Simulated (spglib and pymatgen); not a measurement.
## Eu(SiRh)₂ in I4/mmm

```cif
data_Eu2Rh4Si4
_chemical_formula_sum 'Eu2 Si4 Rh4'
_space_group_name_H-M_alt 'I4/mmm'
_space_group_IT_number 139
_space_group_name_Hall '-I 4 2'
_cell_length_a 4.09749
_cell_length_b 4.09749
_cell_length_c 10.23744
_cell_angle_alpha 90.000
_cell_angle_beta 90.000
_cell_angle_gamma 90.000
loop_
_atom_site_label
_atom_site_type_symbol
_atom_site_symmetry_multiplicity
_atom_site_Wyckoff_symbol
_atom_site_fract_x
_atom_site_fract_y
_atom_site_fract_z
_atom_site_occupancy
Eu1 Eu 2 a 0.00000 0.00000 0.00000 1
Si1 Si 4 e 0.00000 0.00000 0.37022 1
Rh1 Rh 4 d 0.00000 0.50000 0.25000 1
```

Task: How many optical modes are there at Γ, of which symmetry, and which show in IR and Raman spectra?

Result: Point group 4/mmm, 5 atoms in the primitive cell, 15 modes. Γ = A1g + B1g + 2Eg + 3A2u + 3Eu. Acoustic: A2u + Eu. IR active: 2A2u + 2Eu. Raman active: A1g + B1g + 2Eg. Silent: none. (Labels as in phonopy's character tables, standard setting.)

Task: State what symmetry allows for the dielectric, piezoelectric and elastic tensors.

Result: 
* **Point group**: 4/mmm
* **Centre of inversion**: yes
* **Chiral (Sohncke) group**: no
* **Spontaneous polarisation**: forbidden
* **Dielectric tensor**: 2 independent; non-zero ε11, ε22, ε33
* **Piezoelectric tensor**: all zero
* **Elastic tensor**: 6 independent; non-zero C11, C12, C13, C22, C23, C33, C44, C55, C66

(Cartesian frame: a along x, b in the xy plane; Voigt indices.)

The structure is the DFT-relaxed one (GGA, GGA+U or r2SCAN) of Materials Project entry mp-21383. Worked out with spglib and pymatgen to 0.01 Å.
